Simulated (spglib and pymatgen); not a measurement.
## Ba₂TlCuHgO₅ in I4mm

Space group I4mm (No. 107); a = b = 3.911 Å, c = 24.055 Å, α = β = γ = 90.00°

```tsv
atom	site	symmetry	x	y	z
Ba	2a	4mm	0.0000	0.0000	0.4191
Ba	2a	4mm	0.0000	0.0000	0.5849
Tl	2a	4mm	0.0000	0.0000	0.2008
Cu	2a	4mm	0.0000	0.0000	0.0060
Hg	2a	4mm	0.0000	0.0000	0.7954
O	4b	2mm.	0.0000	0.5000	0.4983
O	2a	4mm	0.0000	0.0000	0.1086
O	2a	4mm	0.0000	0.0000	0.7106
O	2a	4mm	0.0000	0.0000	0.8789
```

Q: What layers does a cut along (110) meet, and what is the surface unit cell?

A: Surface mesh 5.530 Å × 12.341 Å, angle 102.9°, area 66.52 Å². The stacking repeats (up to a lateral shift) every 2.765 Å. Layers (atoms within 0.1 Å grouped), per mesh:

```csv
layer,height (Å),atoms,formal charge,gap to next (Å)
1,0.00,O2,-4,1.38
2,1.38,Ba2 Cu Hg O3 Tl,+4,1.38
```

With formal charges Ba +2, Tl +3, Cu +2, Hg +1, O -2: every repeat unit of whole layers carries a dipole, Tasker type III (polar); the ideal cut needs charge compensation.

The structure is the DFT-relaxed one (GGA, GGA+U or r2SCAN) of Materials Project entry mp-619126. By spglib and pymatgen, symprec 0.01 Å.
